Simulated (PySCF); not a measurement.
One reaction down a group: F, Cl, I

The same gas-phase reaction for F, Cl, I:
- F2 + 2 CH3 → 2 CH3F
- Cl2 + 2 CH3 → 2 CH3Cl
- I2 + 2 CH3 → 2 CH3I

Energies from PySCF (xtb for GFN2), thermal terms from the rigid-rotor harmonic-oscillator model, ideal gas at 1 bar. † marks an energy on the PBE0/def2-TZVP geometry and frequencies; other levels use their own. Open shells (unrestricted): CH3 (multiplicity 2); the rest are closed-shell singlets. GFN2 has no spin-polarisation term. I: scalar-relativistic def2 core potential, no spin-orbit coupling. The harmonic model lacks anharmonicity and excited electronic states, which grow with temperature; levels with a mode under 35 cm⁻¹ are left out.

ΔH°(298 K) in kJ, by level:

| level | F | Cl | I |
|---|---|---|---|
| ωB97M-V/def2-TZVP† | -769.1 | -461.6 | -333.2 |
| HF/def2-TZVP† | -697.4 | -341.9 | -192.0 |
| GFN2-xTB | -865.2 | -540.0 | -417.1 |
| PBE0/def2-SVP† | -763.8 | -467.8 | -326.3 |
| M06-2X/def2-TZVP† | -791.1 | -464.2 | -330.9 |
| PBE/def2-SVP | -748.6 | -468.2 | -338.3 |

At ωB97M-V/def2-TZVP†, ΔH° rises from F to I, over a range of 435.9 kJ; the steps are +307.5, +128.4 kJ. 6 of the 6 levels shown give the same order. The levels scatter most for I (225.1 kJ between the highest and the lowest) and least for F (167.8 kJ). ΔS°(298 K) runs from -146.1 to -142.4 J/K, so TΔS° at 298 K spreads over 1.1 kJ among the members, against 435.9 kJ for ΔH°.

Free energies at ωB97M-V/def2-TZVP†:

```
member  ΔS°(298 K), J/K  ΔG°(298 K), kJ  ΔG°(1800 K), kJ         ΔG° changes sign
------  ---------------  --------------  ---------------  -----------------------
F                -146.1            -726             -477  none from 298 to 2500 K
Cl               -143.8            -419             -180  none from 298 to 2500 K
I                -142.4            -291              -61           2000 to 2500 K
```

The NASA 1993 table, where it holds all species, gives ΔH°(298 K) = -769 kJ for F, -458 kJ for Cl; its entries are part measured, part old estimates, and weren't checked at source.
